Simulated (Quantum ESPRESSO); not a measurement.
# Worked example: self-consistent single point of LiH (Fm-3m, 2 atoms in the cell) in Quantum ESPRESSO

Method: PBE, SSSP 1.1.2 efficiency (PBE) pseudopotentials (plane waves; Quantum ESPRESSO 7.5).

Input:

```fortran
&control
 calculation = 'scf',
 prefix = 'lih',
 outdir = './work',
 pseudo_dir = './',
 tprnfor = .true.,
 tstress = .true.,
/
&system
 ibrav = 2,
 celldm(1) = 7.74863300,
 nat = 2,
 ntyp = 2,
 ecutwfc = 55,
 ecutrho = 440,
 occupations = 'smearing',
 smearing = 'fermi-dirac',
 degauss = 0.0036749,
/
&electrons
 conv_thr = 1.0d-9,
/
ATOMIC_SPECIES
Li     6.9400  li_pbe_v1.4.uspp.F.UPF
H      1.0080  H.pbe-rrkjus_psl.1.0.0.UPF
ATOMIC_POSITIONS angstrom
Li    0.00000000    0.00000000    0.00000000
H    -2.05020000    2.05020000    2.05020000
K_POINTS automatic
10 10 10  0 0 0
```

The program printed (abridged):

```
     G-vector sticks info
     --------------------
     sticks:   dense  smooth     PW     G-vecs:    dense   smooth      PW
     Sum         913     451    151                18149     6375    1243

     bravais-lattice index     =            2
     lattice parameter (alat)  =       7.7486  a.u.
     unit-cell volume          =     116.3095 (a.u.)^3
     number of atoms/cell      =            2
     number of atomic types    =            2
     number of electrons       =         4.00
     number of Kohn-Sham states=            6
     kinetic-energy cutoff     =      55.0000  Ry
     charge density cutoff     =     440.0000  Ry
     scf convergence threshold =      1.0E-09
     mixing beta               =       0.7000
     number of iterations used =            8  plain     mixing
     Exchange-correlation= PBE
                           (   1   4   3   4   0   0   0)

     crystal axes: (cart. coord. in units of alat)
               a(1) = (  -0.500000   0.000000   0.500000 )
               a(2) = (   0.000000   0.500000   0.500000 )
               a(3) = (  -0.500000   0.500000   0.000000 )

     reciprocal axes: (cart. coord. in units 2 pi/alat)
               b(1) = ( -1.000000 -1.000000  1.000000 )
               b(2) = (  1.000000  1.000000  1.000000 )
               b(3) = ( -1.000000  1.000000 -1.000000 )

     ./li_pbe_v1.4.uspp.F.UPF
     Pseudo is Ultrasoft, Zval =  3.0
     Using radial grid of  751 points,  5 beta functions with:
     Q(r) pseudized with 10 coefficients,  rinner =    1.150   1.150   1.150

     ./H.pbe-rrkjus_psl.1.0.0.UPF
     Pseudo is Ultrasoft, Zval =  1.0
     Using radial grid of  929 points,  2 beta functions with:
     Q(r) pseudized with 0 coefficients

     atomic species   valence    mass     pseudopotential
     Li                3.00     6.94000     Li( 1.00)
     H                 1.00     1.00800     H ( 1.00)

     48 Sym. Ops., with inversion, found

   Cartesian axes

     site n.     atom                  positions (alat units)
         1        Li     tau(   1) = (   0.0000000   0.0000000   0.0000000  )
         2        H      tau(   2) = (  -0.5000000   0.5000000   0.5000000  )

     number of k points=    47  Fermi-Dirac smearing, width (Ry)=  0.0037
                       cart. coord. in units 2pi/alat
        k(    1) = (   0.0000000   0.0000000   0.0000000), wk =   0.0020000
        k(    2) = (  -0.1000000   0.1000000  -0.1000000), wk =   0.0160000
        k(    3) = (  -0.2000000   0.2000000  -0.2000000), wk =   0.0160000
   [... 44 lines left out ...]

     Dense  grid:    18149 G-vectors     FFT dimensions: (  40,  40,  40)

     Smooth grid:     6375 G-vectors     FFT dimensions: (  25,  25,  25)

     Initial potential from superposition of free atoms

     starting charge       3.5492, renormalised to       4.0000

     Self-consistent Calculation

     iteration #  1     ecut=    55.00 Ry     beta= 0.70
     Davidson diagonalization with overlap
     ethr =  1.00E-02,  avg # of iterations =  3.8

     total energy              =     -15.68321422 Ry
     estimated scf accuracy    <       0.15173119 Ry

     iteration #  2     ecut=    55.00 Ry     beta= 0.70
     Davidson diagonalization with overlap
     ethr =  3.79E-03,  avg # of iterations =  1.0

     total energy              =     -15.69812687 Ry
     estimated scf accuracy    <       0.00379697 Ry

     iteration #  3     ecut=    55.00 Ry     beta= 0.70
     Davidson diagonalization with overlap
     ethr =  9.49E-05,  avg # of iterations =  2.9

     total energy              =     -15.69921740 Ry
     estimated scf accuracy    <       0.00012755 Ry

     iteration #  4     ecut=    55.00 Ry     beta= 0.70
     Davidson diagonalization with overlap
     ethr =  3.19E-06,  avg # of iterations =  3.5

     total energy              =     -15.69925242 Ry
     estimated scf accuracy    <       0.00000127 Ry

     iteration #  5     ecut=    55.00 Ry     beta= 0.70
     Davidson diagonalization with overlap
     ethr =  3.17E-08,  avg # of iterations =  3.6

     total energy              =     -15.69925415 Ry
     estimated scf accuracy    <       0.00000004 Ry

     iteration #  6     ecut=    55.00 Ry     beta= 0.70
     Davidson diagonalization with overlap
     ethr =  9.24E-10,  avg # of iterations =  1.8

     End of self-consistent calculation

          k = 0.0000 0.0000 0.0000 (   821 PWs)   bands (ev):

   -44.0341  -4.8940  15.5175  17.4929  17.4929  17.4929

          k =-0.1000 0.1000-0.1000 (   815 PWs)   bands (ev):

   -44.0307  -4.7213  14.2225  16.4818  17.1318  17.1318

   [... 45 blocks of this kind left out ...]

     the Fermi energy is     1.9103 ev

!    total energy              =     -15.69925416 Ry
     estimated scf accuracy    <          4.6E-10 Ry
     smearing contrib. (-TS)   =      -0.00000000 Ry
     internal energy E=F+TS    =     -15.69925416 Ry

     The total energy is F=E-TS. E is the sum of the following terms:
     one-electron contribution =      -8.17692318 Ry
     hartree contribution      =       3.37811139 Ry
     xc contribution           =      -4.13963462 Ry
     ewald contribution        =      -6.76080775 Ry

     convergence has been achieved in   6 iterations

     Forces acting on atoms (cartesian axes, Ry/au):

     atom    1 type  1   force =     0.00000000    0.00000000    0.00000000
     atom    2 type  2   force =     0.00000000    0.00000000   -0.00000000

     Total force =     0.000000     Total SCF correction =     0.000000

          total   stress  (Ry/bohr**3)                   (kbar)     P=      -22.41
  -0.00015232  -0.00000000  -0.00000000          -22.41       -0.00       -0.00
  -0.00000000  -0.00015232   0.00000000           -0.00      -22.41        0.00
  -0.00000000   0.00000000  -0.00015232           -0.00        0.00      -22.41

   JOB DONE.
```

The run converged in 6 iterations.

The starting cell has typed, rounded lattice constants, without a prior relaxation at this level. Its lattice was rescaled by up to half a per cent.
